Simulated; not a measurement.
The gradient vanishes at this geometry of [Ga(Me)2(NH2)]+ (point group C2v).

```xyz
12

Ga    -0.1227     0.0397    -0.0908
C     -1.4676    -1.3819     0.0737
H     -1.0379    -2.3293    -0.2528
H     -2.3216    -1.1234    -0.5505
H     -1.7781    -1.4704     1.1153
C      0.3064     1.7598    -0.9365
H      1.2106     1.6543    -1.5369
H      0.4747     2.5127    -0.1659
H     -0.5305     2.0520    -1.5689
N      1.4481    -0.4712     1.0762
H      1.5630    -0.2195     2.0607
H      2.2556    -1.0227     0.7764
```
Charge +1, spin multiplicity 2.

Question: Minimum or saddle, according to B3LYP (VWN5)/def2-TZVP, unrestricted as run?

Answer: Minimum. Vibrational wavenumbers (cm⁻¹): 60, 63, 106, 112, 142, 177 (the lowest ones). No other multiplicity that converged ends lower. At this point <S²> = 0.76.
